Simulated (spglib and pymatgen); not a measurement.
```cif
data_Li2Mg6
_chemical_formula_sum 'Li2 Mg6'
_space_group_name_H-M_alt 'P63/mmc'
_space_group_IT_number 194
_space_group_name_Hall '-P 6c 2c'
_cell_length_a 6.27104
_cell_length_b 6.27104
_cell_length_c 5.06495
_cell_angle_alpha 90.000
_cell_angle_beta 90.000
_cell_angle_gamma 120.000
loop_
_atom_site_label
_atom_site_type_symbol
_atom_site_symmetry_multiplicity
_atom_site_Wyckoff_symbol
_atom_site_fract_x
_atom_site_fract_y
_atom_site_fract_z
_atom_site_occupancy
Li1 Li 2 c 0.33333 0.66667 0.25000 1
Mg1 Mg 6 h 0.33475 0.16738 0.25000 1
```

Problem. List the strongest reflections for neutron radiation (λ = 1.5401 Å).

Solution. Simulated powder pattern, neutron, λ = 1.5401 Å (kinematic, ideal powder, no thermal factors, coherent scattering alone; the 30 strongest lines at most, above 1 %, up to 2θ = 90°):

```tsv
2θ (°)	I/Imax (%)	hkl
16.30	21	(1 0 -1 0)
24.00	62	(1 0 -1 1)
28.43	29	(1 1 -2 0)
32.95	21	(2 0 -2 0)
35.40	25	(0002)
37.54	100	(2 0 -2 1)
39.21	7.7	(1 0 -1 2)
44.07	7.2	(2 1 -3 0)
46.02	24	(1 1 -2 2)
47.75	33	(2 1 -3 1)
49.14	21	(2 0 -2 2)
50.35	10	(3 0 -3 0)
57.06	13	(1 0 -1 3)
57.75	9.2	(2 1 -3 2)
58.84	31	(2 2 -4 0)
63.05	15	(3 0 -3 2)
64.47	22	(3 1 -4 1)
64.97	40	(2 0 -2 3)
69.11	6.2	(4 0 -4 0)
70.58	48	(2 2 -4 2)
71.92	35	(4 0 -4 1)
72.39	18	(2 1 -3 3)
73.00	5.7	(3 1 -4 2)
74.91	7.4	(0004)
79.06	17	(3 2 -5 1)
80.11	10	(4 0 -4 2)
81.05	11	(4 1 -5 0)
81.97	11	(1 1 -2 4)
84.29	9.8	(2 0 -2 4)
86.49	15	(3 1 -4 3)
```

Coordinates from mp-1094602 of the Materials Project (computed, not measured). (spglib and pymatgen; tolerance 0.01 Å.)
